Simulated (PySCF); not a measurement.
Gas-phase reaction: MgCl2 = Mg + Cl2

Computed with PySCF and rigid-rotor harmonic-oscillator thermochemistry at 1 bar. 'Table' is the NASA 1993 thermochemical table (part measured, part estimated). † marks an energy on the PBE0/def2-TZVP geometry and frequencies; other levels use their own. MP2 and CCSD(T) freeze the core. All species are closed-shell singlets. For Mg the outer core is correlated in a valence basis, which is rough. MP2 isn't extrapolated to the basis-set limit. CCSD(T) isn't extrapolated to the basis-set limit. The table's entry may be an old estimate for MgCl2 (not checked at source).

```tsv
level	ΔH°(298 K), kJ
table	539.6
BLYP/def2-TZVP†	494.6
CCSD(T)/def2-TZVPP†	…
M06-2X/def2-TZVP†	520.4
MP2/def2-TZVPP†	554.0
PBE/def2-SVP	…
PBE/def2-TZVP†	…
PBE0/def2-QZVP†	527.0
ωB97M-V/def2-TZVP†	522.6
ωB97X-V/def2-TZVP†	…
```

### Question
What belongs in the gaps?

### Answer

- CCSD(T)/def2-TZVPP†, ΔH°(298 K), kJ: 525.5
- PBE/def2-SVP, ΔH°(298 K), kJ: 533.2
- PBE/def2-TZVP†, ΔH°(298 K), kJ: 500.0
- ωB97X-V/def2-TZVP†, ΔH°(298 K), kJ: 544.4
